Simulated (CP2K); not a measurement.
CP2K 2026.2, DFT, PBE, Gaussian and plane waves, DZVP-MOLOPT bases, GTH-PBE potentials: InCl, atoms displaced (from the phase in space group 36, mp-571636), 4 atoms. Basis and mesh were picked for this test and aren't claimed converged.

```yaml
cell: 6.60, 6.60, 4.54 Å; 90, 90, 140.9°
distance_to_the_nearest_atom: 2.83 to 2.84 Å
task: scf
basis: Cl=DZVP-MOLOPT-SR-GTH-q7 In=DZVP-MOLOPT-SR-GTH-q13
GLOBAL/RUN_TYPE: ENERGY_FORCE
GLOBAL/PRINT_LEVEL: LOW
QS/METHOD: GPW
QS/EPS_DEFAULT: 1e-12
MGRID/CUTOFF: 400 Ry
MGRID/REL_CUTOFF: 50 Ry
SCF/SCF_GUESS: ATOMIC
SCF/EPS_SCF: 1e-06
SCF/MAX_SCF: 150
SCF/DIAGONALIZATION/ALGORITHM: STANDARD
SCF/ADDED_MOS: 6
SCF/SMEAR/METHOD: FERMI_DIRAC
SCF/SMEAR/ELECTRONIC_TEMPERATURE: [K] 300
KPOINTS/SCHEME: MONKHORST-PACK 4 4 4
KPOINTS/GAMMA_CENTERED: T
GLOBAL/PREFERRED_DIAG_LIBRARY: ELPA (default)
MGRID/NGRIDS: 4 (default)
basis_functions: 76
```

Settings of this run: SCF/MIXING/METHOD = KERKER_MIXING, SCF/MIXING/ALPHA = 0.4, SCF/MIXING/NBUFFER = 8, SCF/MIXING/BETA = 0.5, SCF/MIXING/NSKIP = 0; 2 ranks.

```
step        method  convergence  change of energy (Ha)
----  ------------  -----------  ---------------------
1      NoMix/Diag.   2.00193692              -1.43E+02
2     Kerker/Diag.   0.09981351               6.84E-01
3     Kerker/Diag.   0.02695361              -6.59E-01
4     Kerker/Diag.   0.01000138              -1.45E-01
5     Kerker/Diag.   0.00511343              -1.70E-02
6     Kerker/Diag.   0.00295912               5.91E-03
7     Kerker/Diag.   0.00182033               7.48E-03
8     Kerker/Diag.   0.00114981               5.68E-03
9     Kerker/Diag.   0.00073422               3.87E-03
10    Kerker/Diag.   0.00047090               2.54E-03
11    Kerker/Diag.   0.00030256               1.64E-03
12    Kerker/Diag.   0.00019454               1.05E-03
13    Kerker/Diag.   0.00012514               6.70E-04
14    Kerker/Diag.   0.00008052               4.26E-04
15    Kerker/Diag.   0.00005182               2.71E-04
16    Kerker/Diag.   0.00003336               1.72E-04
17    Kerker/Diag.   0.00002149               1.09E-04
18    Kerker/Diag.   0.00001384               6.94E-05
19    Kerker/Diag.   0.00000892               4.40E-05
20    Kerker/Diag.   0.00000575               2.80E-05
21    Kerker/Diag.   0.00000371               1.77E-05
22    Kerker/Diag.   0.00000239               1.13E-05
23    Kerker/Diag.   0.00000154               7.16E-06
24    Kerker/Diag.   0.00000100               4.55E-06
```

It converged after 24 SCF steps.

**Question.** The cycle is slow. Which setting should be changed?

**Answer.** This is not unique; one that fits is SCF/MIXING/METHOD = BROYDEN_MIXING (11 SCF steps), all else kept. The other changes of this size gave: SCF/MIXING/METHOD = MULTISECANT_MIXING (not converged). The first change moves the result by: energy under 0.001 meV/atom, forces (largest component) 0.0010 meV/Å. Counts are of single runs.
